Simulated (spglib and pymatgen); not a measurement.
Space group P2₁2₁2₁ (No. 19); a = 6.5907 Å, b = 6.8614 Å, c = 18.0861 Å, α = 90.00°, β = 90.00°, γ = 90.00°

```tsv
atom	site	symmetry	x	y	z
Cs	4a	1	0.0053	0.0061	0.0323
Sm	4a	1	0.2069	0.0198	0.7725
Ge	4a	1	0.2083	0.5151	0.1667
S	4a	1	0.1013	0.5808	0.2810
S	4a	1	0.3996	0.2465	0.1553
S	4a	1	0.0623	0.2494	0.6470
S	4a	1	0.0595	0.0114	0.4064
```

All Sm atoms are moved by 0.15 Å along [010], the rest is kept.

**Question.** Give the symmetry of the changed crystal and its independent sites.

**Answer.** Monoclinic, point group 2 (order 2, from 4), Pearson symbol mP28. (No energy is implied.) Sites in one of the equivalent settings:

Space group P2₁ (No. 4); a = 6.591 Å, b = 6.861 Å, c = 18.086 Å, α = β = γ = 90.00°

```tsv
atom	site	symmetry	x	y	z
Cs	2a	1	0.5053	0.4939	0.7177
Cs	2a	1	0.0053	0.0061	0.7823
Sm	2a	1	0.2931	0.0021	0.0225
Sm	2a	1	0.2069	0.0416	0.5225
Ge	2a	1	0.7917	0.0151	0.0833
Ge	2a	1	0.2917	0.4849	0.4167
S	2a	1	0.1013	0.5808	0.0310
S	2a	1	0.3987	0.4192	0.5310
S	2a	1	0.6004	0.7465	0.0947
S	2a	1	0.1004	0.7535	0.4053
S	2a	1	0.5623	0.2506	0.1030
S	2a	1	0.0623	0.2494	0.3970
S	2a	1	0.0595	0.0114	0.1564
S	2a	1	0.5595	0.4886	0.3436
```

Coordinates from mp-556979 of the Materials Project (computed, not measured). Worked out with spglib and pymatgen to 0.01 Å.
